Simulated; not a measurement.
# Stack of 1T-CoBrI under 2H-YCl2, upper layer turned by 180° in a perpendicular field, part 2 of 4

Wanted: the out-of-plane response of the stack of 1T-CoBrI under 2H-YCl2, upper layer turned by 180°. A positive field points along +c.

Plane-wave DFT, PBE-D3(BJ), built-in PAW.

So far. Step 2 (Relaxing the slab): The lattice constant a goes from 3.713 to 3.714 Å.

**3. Single point, field 0**

A sawtooth potential applies the field, turning back in the middle of the vacuum. With the dipole correction the typed value is the field outside the slab. The induced dipole is small, so the SCF threshold is tight.

The cell differs from the one that the last finished run ended in (c 50.011 → 27.318 Å).

Input file input.yaml:

```yaml
crystal:
  lattice:
    - [3.7138407345, 0.0, 0.0]
    - [-1.8569203672, 3.2162804217, 0.0]
    - [0.0, 0.0, 27.3180124672]
  atoms:
    - { symbol: I, position: [0.6666666667, 0.3333333333, 0.3294529575], spin: -0.01 }
    - { symbol: Co, position: [0.0, 0.0, 0.3832685646], spin: 0.98 }
    - { symbol: Br, position: [0.3333333333, 0.6666666667, 0.4326041893], spin: 0.03 }
    - { symbol: Cl, position: [0.0, 0.0, 0.546106778], spin: 0.03 }
    - { symbol: "Y", position: [0.3333333333, 0.6666666667, 0.6076885048], spin: 0.32 }
    - { symbol: Cl, position: [0.0, 0.0, 0.6705470425], spin: 0.03 }
magnetization:
  spin_polarized: true
kpoints:
  mp_grid: { grid: [18, 18, 1] }
  band_path:
    path: [[0, 0, 0], [0.5, 0, 0], [0.33333333, 0.33333333, 0], [0, 0, 0]]
    npoints: 16
hamiltonian:
  xc: pbe
  dispersion: d3bj
scf:
  occupations: { method: fermi_dirac, width: 0.02585 }
  convergence: { dr2_threshold: 1.0e-10 }
efield:
  axis: 3
  dipole_correction: true
  ramp_position: 0.97
  ramp_width: 0.06
  amplitude: 0
output:
  dos: { projected: true, e_range: [-6, 5] }
  bader: true
  write_potential: true
  write_density: true
  volumetric_format: npy
  elf: true
```

Run with:

```
> dft run input.yaml --threads 4 --pin off --max-ram 12288MiB --backend cpu --events-out ev --progress --plain --runs-dir out
```

Numbers of over 12 decimals in the logs are rounded to 6 here.

The program printed:

```text
[...]
Crystal: 6 atoms, lattice volume = 326.307 Å³
Basis set: ecut = 420 eV, 6355 PW (Γ)
Bands: 41, of which v1, the nominal top of the filled ones, is band 33 counted from 1 (32 counted from 0)
Symmetry: 6 space group operations
k-points: 37 of 324 (time reversal used)
[...]
Starting moments: Σ|m| = 1.4 μB on 6 of 6 sites
[...]
SCF iter   1: F=—  HF=-21434.199996 eV  |F-HF|=—  |Δ(HF+E_count)|=         —  Δρ=1.84e-2 (↑1.44e-2 ↓1.84e-2)  dr2=3.80e0  dr2_m=6.71e-2  M=1.241 μB ∫|m|=1.271 μB  β_m=1.00  ethr=3.10e-3  p=-0.000 e·Å  D=-2.90e-7 V/Å  ΔV_dip=0.00 eV  dr2_dipole=9.61e-2  V_vac-E_F(+/−)=5.00/5.00 eV  ⟨swp⟩=12.3  Hψ=16484  notcnv=0
[...]
efield: sawtooth ramp at fractional position 0.9700 (set: `efield.ramp_position`, or a place that a band, a saddle search or an elastic batch's reference lends), width 0.0600; the density the first Hamiltonian is built on has a dipole p = -0.000 e·Å; the dipole correction subtracts the counter field D = -2.90e-7 V/Å, which shifts the + side's vacuum level by +0.00 eV against the − side's; the planar-averaged density in the ramp window peaks in size at 2.9e-6 e/Å³
[...]
SCF iter   2: F=—  HF=-21435.686203 eV  |F-HF|=—  |Δ(HF+E_count)|=    1.49e0  Δρ=9.97e-3 (↑9.97e-3 ↓9.40e-3)  dr2=1.18e0  dr2_m=1.39e-2  M=1.536 μB ∫|m|=1.596 μB  β_m=0.49  ethr=3.10e-3  p=0.014 e·Å  D=7.69e-3 V/Å  ΔV_dip=-0.21 eV  dr2_dipole=2.43e-2  V_vac-E_F(+/−)=4.45/4.66 eV  ⟨swp⟩=2.9  Hψ=4561  notcnv=0  defer=83
density mixer auto → msr1: a metal under ldos (density of states about μ 1.38 of a free-electron gas's, 60 screened modes)
SCF iter   3: F=—  HF=-21437.497327 eV  |F-HF|=—  |Δ(HF+E_count)|=    1.81e0  Δρ=4.40e-3 (↑4.40e-3 ↓3.99e-3)  dr2=7.97e-2  dr2_m=3.33e-2  M=1.999 μB ∫|m|=2.104 μB  β_m=0.71  ethr=1.78e-3  p=0.021 e·Å  D=1.17e-2 V/Å  ΔV_dip=-0.32 eV  dr2_dipole=1.56e-2  V_vac-E_F(+/−)=3.93/4.25 eV  ⟨swp⟩=3.5  Hψ=5412  notcnv=0  defer=85
[...]
SCF iter  15: F=-21437.714417 eV  HF=-21437.714417 eV  |F-HF|=2.18e-11  |Δ(HF+E_count)|=  2.47e-10  Δρ=9.66e-8 (↑9.66e-8 ↓5.08e-8)  dr2=5.73e-11  dr2_m=3.07e-12  M=2.000 μB ∫|m|=2.116 μB  ethr=1.00e-12  p=0.026 e·Å  D=1.44e-2 V/Å  ΔV_dip=-0.39 eV  dr2_dipole=4.17e-13  V_vac-E_F(+/−)=4.09/4.48 eV  ⟨swp⟩=13.0  Hψ=11022  notcnv=0
SCF 1 converged in 15 iterations: F = -21437.714417 eV  dr2 = 5.73e-11
[...]
SCF iter   1: F=—  HF=-21437.714417 eV  |F-HF|=—  |Δ(HF+E_count)|=         —  Δρ=9.74e-8 (↑9.74e-8 ↓5.05e-8)  dr2=5.89e-11  dr2_m=3.23e-12  M=2.000 μB ∫|m|=2.116 μB  ethr=1.00e-12  p=0.026 e·Å  D=1.44e-2 V/Å  ΔV_dip=-0.39 eV  dr2_dipole=5.25e-13  V_vac-E_F(+/−)=4.09/4.48 eV  ⟨swp⟩=1.0  Hψ=15831  notcnv=0
efield: sawtooth ramp at fractional position 0.9700 (kept from the solve that this one continues, or follows in the run), width 0.0600; the density the first Hamiltonian is built on has a dipole p = 0.026 e·Å; the dipole correction subtracts the counter field D = 1.44e-2 V/Å, which shifts the + side's vacuum level by -0.39 eV against the − side's; the planar-averaged density in the ramp window peaks in size at 3.7e-6 e/Å³
[...]
SCF iter   2: F=—  HF=-21607.731854 eV  |F-HF|=—  |Δ(HF+E_count)|=    1.70e2  Δρ=2.58e-1 (↑2.58e-1 ↓1.68e-1)  dr2=1.03e4  dr2_m=7.86e0  M=0.226 μB ∫|m|=0.373 μB  ethr=1.52e-6  p=1.363 e·Å  D=7.56e-1 V/Å  ΔV_dip=-20.65 eV  dr2_dipole=6.79e3  V_vac-E_F(+/−)=-4.83/15.82 eV  ⟨swp⟩=4.6  Hψ=39838  notcnv=0
[...]
SCF iter   6: F=—  HF=-21437.714429 eV  |F-HF|=—  |Δ(HF+E_count)|=   3.13e-3  Δρ=5.23e-5 (↑5.23e-5 ↓4.36e-5)  dr2=5.15e-5  dr2_m=1.90e-6  M=2.000 μB ∫|m|=2.116 μB  ethr=1.52e-6  p=0.027 e·Å  D=1.48e-2 V/Å  ΔV_dip=-0.41 eV  dr2_dipole=5.39e-6  V_vac-E_F(+/−)=4.08/4.48 eV  ⟨swp⟩=1.0  Hψ=9016  notcnv=0
an SCF towards Hund's moment on open shells that bore less, with the run's symmetry operations kept, reached no lower state that the run goes on to. This is no proof of a minimum
[...]
NSCF: frozen V_eff on 49 k-points
[...]
SCF converged after 15 iterations
Magnetization: 2.0000 μB (34.0000 up, 32.0000 down)
Absolute magnetization: 2.1151 μB (∫|ρ↑−ρ↓|, with the PAW one-centre terms)
[...]
Per-site moments (μB) at R_I (Å): [(-0.00702771, 1.072408), (0.979131, 1.044690), (0.028980, 1.044690), (0.027180, 1.124215), (0.320105, 1.124215), (0.025165, 1.133153)]
Free energy (F): -21437.714417 eV
[...]
Internal energy: -21437.705468 eV  (E = F + TS)
E sigma→0 (E₀):  -21437.709943 eV
Entropy (-TS):   -0.008949 eV (-1.491 meV/atom)
Fermi energy:    1.427650 eV
Dipole field:    D = 0.014445 V/Å  (p = 0.026048 e·Å, saw-weighted, corrected)
Work function:   Φ+ = 4.0893 eV   Φ− = 4.4839 eV
Levels:          The Fermi level and band energies are counted from a zero that moves with the ramp; work functions are not
[...]
--- Band table (eV; the first three rows and the last of 74) ---
  k-point 0 ↑: bands = [... 29 lower, 0.0361, 0.0361, 0.4092, 1.6013, 2.0127, 2.0127, 2.9515, 2.9992, ... 4 higher]
  k-point 1 ↑: bands = [... 29 lower, 0.0964, 0.1787, 0.4818, 1.5597, 1.8704, 1.9777, 2.9947, 3.0320, ... 4 higher]
  k-point 2 ↑: bands = [... 29 lower, 0.1047, 0.3539, 0.5872, 1.4196, 1.5590, 1.8884, 3.0595, 3.1324, ... 4 higher]
  k-point 36 ↓: bands = [... 29 lower, 0.7584, 1.0218, 1.1021, 2.2844, 2.6136, 2.6540, 4.2198, 4.8681, ... 4 higher]
--- Bader charges: 6 sites ---
  site symbol  charge [e]  shift [e]    m [muB]
     0      I     -0.1863     0.0050     0.0194
     1     Co      0.5687     0.0091     0.9793
     2     Br     -0.4176     0.0042     0.0505
     3     Cl     -0.7604     0.0000     0.1304
     4      Y      1.5632     0.0000     0.6956
     5     Cl     -0.7674     0.0000     0.1248
  estimated error of the sums over rays = 3.8e-4 e
```

Elapsed: 2.2 min, on 4 threads of Intel Xeon Platinum 8488C (Sapphire Rapids), shared host; peak memory 2.2 GiB; 8.4 min of CPU time.

Numbers from this step:

```
energy at zero smearing        : -21437.7099 eV
total moment                   : 2.000 μB
site moments                   : -0.007028, 0.9791, 0.02898, 0.02718, 0.3201, 0.02517 μB
work function, upper face      : 4.089 eV
work function, lower face      : 4.484 eV
dipole along the normal        : 0.02605 e·Å
step between the vacuum levels : -0.3946 eV
```

Running mean over a fixed 2.7 Å (it still follows the layers) of the planar mean; the ramp of the sawtooth is left out. Table of electron's electrostatic potential energy less the Fermi level by z:

```tsv
z (Å)	electron's electrostatic potential energy less the Fermi level (eV)
3.5	4.48
4.0	4.48
4.5	4.48
5.0	4.48
5.5	4.47
6.0	4.41
6.5	4.18
7.0	3.29
7.5	1.81
8.0	0.314
8.5	-1.44
9.0	-3.43
9.5	-5.11
10.0	-5.70
10.5	-6.77
11.0	-7.34
11.5	-6.12
12.0	-3.98
12.5	-2.10
13.0	-0.387
13.5	0.536
14.0	-0.200
14.5	-1.72
15.0	-4.20
15.5	-7.15
16.0	-8.48
16.5	-8.14
17.0	-8.33
17.5	-8.00
18.0	-5.53
18.5	-2.74
19.0	-0.939
19.5	0.884
20.0	2.82
20.5	3.84
21.0	4.04
21.5	4.08
22.0	4.09
22.5	4.09
23.0	4.09
23.5	4.09
24.0	4.09
```

The density of states has structure finer than the step of the table below, so its rows give means over 0.25 eV, whole bins alone (the curve runs from -6 to 1.99 eV). Peaks (eV: height): total -5.810: 14.6, -5.280: 15.6, -5.120: 15.7, -4.680: 15.6, -4.590: 14.2, -0.430: 17.3, -0.350: 16.2; up -5.280: 11.5, -5.170: 9.43, -5.120: 9.94, -4.730: 8.12, -1.040: 9.33, -0.900: 11.8, -0.760: 7.51; down -5.720: 8.58, -5.060: 8.51, -4.680: 12.3, -4.590: 9.73, -0.430: 14.3, -0.350: 14.2, 1.310: 8.49.

The density of states by energy, zero at the Fermi level; means over each step; values in states/eV a cell:

```tsv
energy (eV)	total	up	down
-5.75	9.21	3.92	5.29
-5.50	4.34	2.12	2.22
-5.25	9.55	5.77	3.79
-5.00	8.85	4.12	4.73
-4.75	10.2	5.11	5.07
-4.50	6.41	2.57	3.85
-4.25	1.60	0.877	0.725
-4.00	4.14	3.04	1.11
-3.75	5.35	3.28	2.06
-3.50	4.69	1.42	3.27
-3.25	4.24	1.93	2.31
-3.00	3.55	1.49	2.06
-2.75	2.66	1.04	1.63
-2.50	2.14	0.929	1.21
-2.25	2.75	1.39	1.35
-2.00	0.775	0.273	0.502
-1.75	0.340	0.106	0.235
-1.50	0.807	0.721	0.0859
-1.25	3.17	3.17	0
-1.00	5.70	5.56	0.134
-0.75	7.43	3.76	3.67
-0.50	6.30	2.68	3.62
-0.25	6.36	3.34	3.02
0.00	3.48	3.48	0
0.25	1.74	1.73	0.00467
0.50	1.77	0.349	1.43
0.75	2.35	0	2.35
1.00	3.35	0	3.35
1.25	4.30	0	4.30
1.50	0.716	0.245	0.470
1.75	1.06	1.06	0
```

Projected DOS per atom over height of the atomic layer and energy from the Fermi level. Layers: I Co Br Cl Y Cl from below.

Ten even steps from '_' (0.0 states/eV) to '@' (5.9 states/eV), each cell a mean:
```
________..__
__::________
__--________
__..____::__
____________
..::________
__@@____::__
__%%____..__
__**________
__::________
____________
..__..______
..__..______
::....______
::..::______
....==______
....--______
______..__..
..__..##__##
::__--==__++
..__....__::
..__..==..==
```
Columns: height of the atomic layer (Å) from 9 to 18.3 (not evenly spaced); rows upwards: energy from the Fermi level (eV) from -5.96 to 1.96.

Projected DOS per atom, spin up over height of the atomic layer and energy from the Fermi level. Layers: I Co Br Cl Y Cl from below.

Ten even steps from '0' (0.00 states/eV) to '9' (3.82 states/eV), each cell a mean:
```
000020
000000
000000
000000
010000
131000
020030
050020
090000
030000
000000
100000
100000
101000
211000
122000
123000
000000
000505
102303
101101
100313
```
Columns: height of the atomic layer (Å) from 9 to 18.3 (not evenly spaced); rows upwards: energy from the Fermi level (eV) from -5.96 to 1.96.

Projected DOS per atom, spin down over height of the atomic layer and energy from the Fermi level. Layers: I Co Br Cl Y Cl from below.

Ten even steps from '_' (0.00 states/eV) to '@' (4.85 states/eV), each cell a mean:
```
____________
__::________
__==____..__
__..____::__
________..__
____________
__@@________
__++________
____________
____________
____________
..__________
..__________
::__________
....::______
..__::______
____..______
______..____
______==__==
..__::::__--
______..__..
______--__::
```
Columns: height of the atomic layer (Å) from 9 to 18.3 (not evenly spaced); rows upwards: energy from the Fermi level (eV) from -5.96 to 1.96.

Deep bands are left out, so band numbers here count from the lowest band kept and differ from the log's. The electronic bands at the labelled points (eV, zero at the Fermi level; # counts the bands kept):

```tsv
point	up #15	up #16	up #17	up #18	down #13	down #14	down #15	down #16
Γ	-1.02	0.17	0.59	0.59	-0.78	-0.78	-0.55	1.16
halfway	-0.77	-0.46	-0.35	0.25	-0.82	-0.41	-0.28	0.66
M	-0.96	-0.72	0.12	0.27	-0.90	-0.45	-0.43	0.40
halfway	-0.91	-0.46	-0.24	0.07	-0.69	-0.45	-0.39	0.73
K	-0.85	-0.47	-0.13	-0.06	-0.67	-0.41	-0.33	0.86
halfway	-0.80	-0.48	-0.27	-0.13	-0.70	-0.40	-0.31	0.69
Γ	-1.02	0.17	0.59	0.59	-0.78	-0.78	-0.55	1.16
```

Spin density in the ca plane at fractional y = 1.000, with atoms of Co and Cl within 0.2 Å of it.

Ten even steps from '0' (0.0 e/Å³) to '9' (2.8 e/Å³), each cell a mean:
```
00000000000000000000000153000000000000000000
00000000000000000000000000000000000000000000
00000000000000000000000000000000000000000000
00000000000000000000000000000000000000000000
00000000000000000000000000000000000000000000
00000000000000000000000000000000000000000000
00000000000000000000000000000000000000000000
00000000000000000000000000000000000000000000
00000000000000000000000121000000000000000000
00000000000000000000000296000000000000000000
```
Columns run along c (16.0 Å, from fractional 0.06 to 0.65 of the cell), rows up along a (3.7 Å). Atoms in or near the plane, at fractional coordinates: Co at (0.38, 0.00), Cl at (0.55, 0.00).

Electrostatic potential energy in the ca plane at fractional y = 1.000, with atoms of Co and Cl within 0.2 Å of it. With pseudopotentials it is smooth inside the atoms' cores, unlike the true potential.

Ten even steps from '0' (-50 eV) to '9' (6 eV), each cell a mean:
```
99999830016999999840016999851005999999999999
99999863358999999974358999875348999999999999
99999988889999999998888888888889999999999999
99888899999999999999998877889999999999999999
99877899999889999999998777889999999999999999
99877899999889999999998877889999999999999999
99988899999999999999998888889999999999999999
99999986678999999986678888887678999999999999
99999841037999999951037999862026999999999999
99999720006999999830005899840004899999999999
```
Columns run along c (16.0 Å, from fractional 0.28 to 0.87 of the cell; values clipped at the 3rd and 97th percentile), rows up along a (3.7 Å). Atoms in or near the plane, at fractional coordinates: Co at (0.38, 0.00), Cl at (0.55, 0.00), Cl at (0.67, 0.00).

Valence density in the ca plane at fractional y = 1.000, with atoms of Co and Cl within 0.2 Å of it. It is the smooth field of the valence electrons, not physical close to the nuclei.

Values in e/Å³, 6 rows by 16 columns, each cell a mean:
```
 0  0  0  0  0  0  0  0  6  6  0  0  1  1  1  0
 0  0  0  0  0  0  0  0  0  0  0  0  0  1  0  0
 0  0  0  0  0  0  0  0  0  0  0  0  0  0  0  0
 0  0  0  0  0  0  0  0  0  0  0  0  0  0  0  0
 0  0  0  0  0  0  0  0  1  1  0  0  0  1  0  0
 0  0  0  0  0  0  0  0 11 11  0  0  1  1  1  0
```
Columns run along c (16.0 Å, from fractional 0.06 to 0.65 of the cell), rows up along a (3.7 Å). Atoms in or near the plane, at fractional coordinates: Co at (0.38, 0.00), Cl at (0.55, 0.00).

The work function of the upper face is 4.09 eV.

**4. Single point, field 0.05 V/Å**

input.yaml: that of step 3 with these lines changed.

```diff
@@ -30,6 +30,4 @@
   ramp_width: 0.06
-  amplitude: 0
+  amplitude: 0.05
 output:
-  dos: { projected: true, e_range: [-6, 5] }
-  bader: true
   write_potential: true
@@ -37,2 +35 @@
   volumetric_format: npy
-  elf: true
```

The program printed:

```text
[...]
Crystal: 6 atoms, lattice volume = 326.307 Å³
Basis set: ecut = 420 eV, 6355 PW (Γ)
Bands: 41, of which v1, the nominal top of the filled ones, is band 33 counted from 1 (32 counted from 0)
Symmetry: 6 space group operations
k-points: 37 of 324 (time reversal used)
[...]
Starting moments: Σ|m| = 1.4 μB on 6 of 6 sites
[...]
k-point 0 ↑: bands = [... 29 lower, 0.0227, 0.0227, 0.3958, 1.5980, 1.9974, 1.9974, 2.9498, 2.9936, ... 4 higher]
  k-point 1 ↑: bands = [... 29 lower, 0.0830, 0.1653, 0.4683, 1.5559, 1.8552, 1.9624, 2.9899, 3.0263, ... 4 higher]
  k-point 2 ↑: bands = [... 29 lower, 0.0913, 0.3405, 0.5738, 1.4134, 1.5453, 1.8731, 3.0555, 3.1267, ... 4 higher]
  k-point 36 ↓: bands = [... 29 lower, 0.7466, 1.0096, 1.0902, 2.2727, 2.6039, 2.6441, 4.2128, 4.8637, ... 4 higher]
[key lines of the parts left out:]
SCF converged after 15 iterations
Magnetization: 2.0000 μB (34.0000 up, 32.0000 down)
Free energy (F): -21437.716632 eV
Fermi energy:    1.413047 eV
Dipole field:    D = 0.034696 V/Å  (p = 0.062568 e·Å, saw-weighted, corrected)
```

Run time: 1.9 min. Hardware: 4 threads; peak memory 2.2 GiB.

The dipole is 0.0626 e·Å, 0.0365 e·Å from its value without field.

**5. Single point, field -0.05 V/Å**

input.yaml: that of step 4 with these lines changed.

```diff
@@ -30,3 +30,3 @@
   ramp_width: 0.06
-  amplitude: 0.05
+  amplitude: -0.05
 output:
```

The program printed:

```text
[...]
Crystal: 6 atoms, lattice volume = 326.307 Å³
Basis set: ecut = 420 eV, 6355 PW (Γ)
Bands: 41, of which v1, the nominal top of the filled ones, is band 33 counted from 1 (32 counted from 0)
Symmetry: 6 space group operations
k-points: 37 of 324 (time reversal used)
[...]
Starting moments: Σ|m| = 1.4 μB on 6 of 6 sites
[...]
k-point 0 ↑: bands = [... 29 lower, 0.0492, 0.0492, 0.4224, 1.6045, 2.0278, 2.0278, 2.9530, 3.0048, ... 4 higher]
  k-point 1 ↑: bands = [... 29 lower, 0.1095, 0.1919, 0.4949, 1.5634, 1.8853, 1.9927, 2.9993, 3.0376, ... 4 higher]
  k-point 2 ↑: bands = [... 29 lower, 0.1177, 0.3670, 0.6004, 1.4254, 1.5726, 1.9035, 3.0634, 3.1381, ... 4 higher]
  k-point 36 ↓: bands = [... 29 lower, 0.7699, 1.0337, 1.1137, 2.2959, 2.6230, 2.6637, 4.2267, 4.8724, ... 4 higher]
[key lines of the parts left out:]
SCF converged after 15 iterations
Magnetization: 2.0000 μB (34.0000 up, 32.0000 down)
Free energy (F): -21437.714028 eV
Fermi energy:    1.441970 eV
Dipole field:    D = -0.005804 V/Å  (p = -0.010466 e·Å, saw-weighted, corrected)
```

Wall time 88 s (4 threads); peak memory 2.2 GiB.

The dipole is -0.0105 e·Å, -0.0365 e·Å from its value without field.

**6. Single point, field 0.1 V/Å**

input.yaml: that of step 5 with these lines changed.

```diff
@@ -28,5 +28,5 @@
   dipole_correction: true
-  ramp_position: 0.97
-  ramp_width: 0.06
-  amplitude: -0.05
+  ramp_position: 0.9531
+  ramp_width: 0.0802
+  amplitude: 0.1
 output:
```

The program printed:

```text
[...]
Crystal: 6 atoms, lattice volume = 326.307 Å³
Basis set: ecut = 420 eV, 6355 PW (Γ)
Bands: 41, of which v1, the nominal top of the filled ones, is band 33 counted from 1 (32 counted from 0)
Symmetry: 6 space group operations
k-points: 37 of 324 (time reversal used)
[...]
Starting moments: Σ|m| = 1.4 μB on 6 of 6 sites
[...]
k-point 0 ↑: bands = [... 29 lower, 0.0174, 0.0174, 0.3904, 1.6029, 1.9902, 1.9902, 2.9562, 2.9961, ... 4 higher]
  k-point 1 ↑: bands = [... 29 lower, 0.0777, 0.1599, 0.4629, 1.5603, 1.8480, 1.9552, 2.9933, 3.0289, ... 4 higher]
  k-point 2 ↑: bands = [... 29 lower, 0.0861, 0.3352, 0.5684, 1.4152, 1.5401, 1.8658, 3.0596, 3.1292, ... 4 higher]
  k-point 36 ↓: bands = [... 29 lower, 0.7429, 1.0055, 1.0864, 2.2690, 2.6022, 2.6425, 4.2140, 4.8674, ... 4 higher]
[key lines of the parts left out:]
SCF converged after 15 iterations
Magnetization: 2.0000 μB (34.0000 up, 32.0000 down)
Free energy (F): -21437.720673 eV
Fermi energy:    1.406543 eV
Dipole field:    D = 0.054946 V/Å  (p = 0.099083 e·Å, saw-weighted, corrected)
```

Wall time 2.6 min (4 threads); peak memory 2.2 GiB.

The dipole is 0.0991 e·Å, 0.0730 e·Å from its value without field.

**7. Single point, field 0.2 V/Å**

input.yaml: that of step 6 with these lines changed.

```diff
@@ -30,3 +30,3 @@
   ramp_width: 0.0802
-  amplitude: 0.1
+  amplitude: 0.2
 output:
```

The program printed:

```text
[...]
Crystal: 6 atoms, lattice volume = 326.307 Å³
Basis set: ecut = 420 eV, 6355 PW (Γ)
Bands: 41, of which v1, the nominal top of the filled ones, is band 33 counted from 1 (32 counted from 0)
Symmetry: 6 space group operations
k-points: 37 of 324 (time reversal used)
[...]
Starting moments: Σ|m| = 1.4 μB on 6 of 6 sites
[...]
k-point 0 ↑: bands = [... 29 lower, 0.0005, 0.0005, 0.3734, 1.6062, 1.9694, 1.9694, 2.9622, 2.9950, ... 4 higher]
  k-point 1 ↑: bands = [... 29 lower, 0.0608, 0.1427, 0.4458, 1.5626, 1.8275, 1.9344, 2.9938, 3.0277, ... 4 higher]
  k-point 2 ↑: bands = [... 29 lower, 0.0692, 0.3183, 0.5514, 1.4114, 1.5242, 1.8451, 3.0614, 3.1279, ... 4 higher]
  k-point 36 ↓: bands = [... 29 lower, 0.7292, 0.9910, 1.0724, 2.2553, 2.5922, 2.6332, 4.2102, 4.8685, ... 4 higher]
[key lines of the parts left out:]
SCF converged after 15 iterations
Magnetization: 2.0000 μB (34.0000 up, 32.0000 down)
Free energy (F): -21437.734235 eV
Fermi energy:    1.387235 eV
Dipole field:    D = 0.095470 V/Å  (p = 0.172159 e·Å, saw-weighted, corrected)
```

Wall time 98 s (4 threads); peak memory 2.1 GiB; 6.3 min of CPU time.

The dipole is 0.172 e·Å, 0.146 e·Å from its value without field.

[end of part 2 of 4]

[Logs are printed without paths, hosts, clocks, repeated set-up lines and the standing remarks that a program may print on its own settings, such as how far it seeks lower states.]

[Hosts, paths, dates, database ids (printed as entryN), source tags and the programs' standing remarks are cut or masked in the printed files.]

[Maps of the electrostatic potential energy from the program leave out the sawtooth potential of an applied field or a dipole correction, so their vacuum need not be flat; planar profiles and work functions include it.]

[The density of states shown here was stored with 400 of the rows of the run's finer table, so its peaks can read low, often by over a quarter, or be missed, and its means over a window can be off by a tenth or more.]
